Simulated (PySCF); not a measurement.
Gas-phase reaction: WO2F2 + 3 WF6 + 4 OH → 2 O + 4 WF5OH

Method: PySCF energies plus ideal-gas RRHO corrections (1 bar). † marks an energy on the PBE0/def2-TZVP geometry and frequencies. Open shells (unrestricted): OH (multiplicity 2), O (multiplicity 3); the rest are closed-shell singlets. Spin-orbit splitting is ignored; it lowers the true energy and changes the entropy of OH, O. W: scalar-relativistic def2 core potential, no spin-orbit coupling. WO2F2, WF5OH: computed as isolated molecules; such fragments, hydroxides, amides, oligomers or adducts are transient or little studied in the gas.

LDA/def2-TZVP† gives ΔH°(298 K) = -359 kJ.

### Question
What do BLYP/def2-TZVP†, PBE0/def2-SVP†, ωB97M-V/def2-TZVP† give?

### Answer
BLYP/def2-TZVP†: -171 kJ; PBE0/def2-SVP†: -300 kJ; ωB97M-V/def2-TZVP†: -259 kJ. For scale, ΔH°(298 K) is -359 kJ at this level, -259 kJ at ωB97M-V/def2-TZVP†, and runs from -516 to -171 kJ over the 17 levels computed.
